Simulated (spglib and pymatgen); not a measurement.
Simulated powder pattern, Fe Kα, λ = 1.93735 Å (kinematic, ideal powder, no thermal factors, no anomalous dispersion; the 14 strongest lines at most, above 1 %, up to 2θ = 90°):

```json
[
 {"2θ (°)": "19.70", "I/Imax (%)": "22"},
 {"2θ (°)": "21.03", "I/Imax (%)": "16"},
 {"2θ (°)": "23.94", "I/Imax (%)": "48"},
 {"2θ (°)": "29.44", "I/Imax (%)": "28"},
 {"2θ (°)": "30.49", "I/Imax (%)": "16"},
 {"2θ (°)": "33.26", "I/Imax (%)": "55"},
 {"2θ (°)": "35.70", "I/Imax (%)": "100"},
 {"2θ (°)": "37.43", "I/Imax (%)": "54"},
 {"2θ (°)": "38.97", "I/Imax (%)": "67"},
 {"2θ (°)": "50.41", "I/Imax (%)": "14"},
 {"2θ (°)": "50.92", "I/Imax (%)": "51"},
 {"2θ (°)": "58.72", "I/Imax (%)": "32"},
 {"2θ (°)": "65.46", "I/Imax (%)": "14"},
 {"2θ (°)": "66.40", "I/Imax (%)": "15"}
]
```

Which structure gives this pattern?
A. K2MoO4, C2/m (No. 12), a = 12.3385 Å, b = 6.0384 Å, c = 7.5069 Å, α = γ = 90.00°, β = 115.59°
B. Mo(BrO)2, Cc (No. 9), a = 15.8244 Å, b = 3.9281 Å, c = 7.7034 Å, α = γ = 90.00°, β = 103.91°
C. KCrO2, R-3m, hexagonal axes (No. 166), a = b = 3.0617 Å, c = 17.8064 Å, α = β = 90.00°, γ = 120.00°
D. KTlO2, R-3m, hexagonal axes (No. 166), a = b = 3.4535 Å, c = 18.3067 Å, α = β = 90.00°, γ = 120.00°

A, K2MoO4, C2/m (No. 12), a = 12.3385 Å, b = 6.0384 Å, c = 7.5069 Å, α = γ = 90.00°, β = 115.59°

Other candidates: KTlO2, DFT-relaxed, Materials Project mp-8175; KCrO2, DFT-relaxed, Materials Project mp-546552; Mo(BrO)2, DFT-relaxed, Materials Project mp-1080460.

Structure: Materials Project mp-18914, relaxed with DFT. Worked out with spglib and pymatgen to 0.01 Å.
